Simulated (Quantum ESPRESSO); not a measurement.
Field gradients of CsInCl3 from the PAW reconstruction of the field gradient on a scalar-relativistic PBE ground state (a modified build of Quantum ESPRESSO, JTH datasets), 25 Ha, k-mesh 4×4×4 through Γ:

```xyz
10
Lattice="0.0000 5.5102 5.5102 5.5102 0.0000 5.5102 5.5102 5.5102 0.0000" Properties=species:S:1:pos:R:3 pbc="T T T"
Cs     8.2652     8.2652     8.2652
Cs     2.7551     2.7551     2.7551
In     5.5102     5.5102     5.5102
In     0.0000     0.0000     0.0000
Cl     2.5360     5.5102     5.5102
Cl     8.4843     5.5102     5.5102
Cl     5.5102     2.5360     5.5102
Cl     5.5102     8.4843     5.5102
Cl     5.5102     5.5102     2.5360
Cl     5.5102     5.5102     8.4843
```
The geometry is a computed Materials Project entry, not a measured one. It is CsInCl3 in Fm-3m; whether this form has been observed was not checked. Stability against distortions was not tested. Forces on the atoms reach 0.15 eV/Å at this level.

Vzz is the sum of three terms, each taken along its main axis: the smooth valence density, the ions (nucleus and frozen core) with the augmentation charges of all other spheres, and the all-electron minus smooth density in the atom's own sphere. The split hangs on the datasets.  Cores are frozen. Against all-electron runs on small test molecules, this scheme's |Vzz| missed by −3 to −9 % on Cl.

| site | smooth valence density | ions and other spheres | own sphere | Vzz (a.u.) |
|---|---|---|---|---|
| Cl (atoms 5, 6, 7, 8, 9, 10) | -0.114 | 0.218 | … | … |

### Question
Fill in the missing entries.

### Answer

- Cl (atoms 5, 6, 7, 8, 9, 10), own sphere: 1.215
- Cl (atoms 5, 6, 7, 8, 9, 10), Vzz (a.u.): 1.318
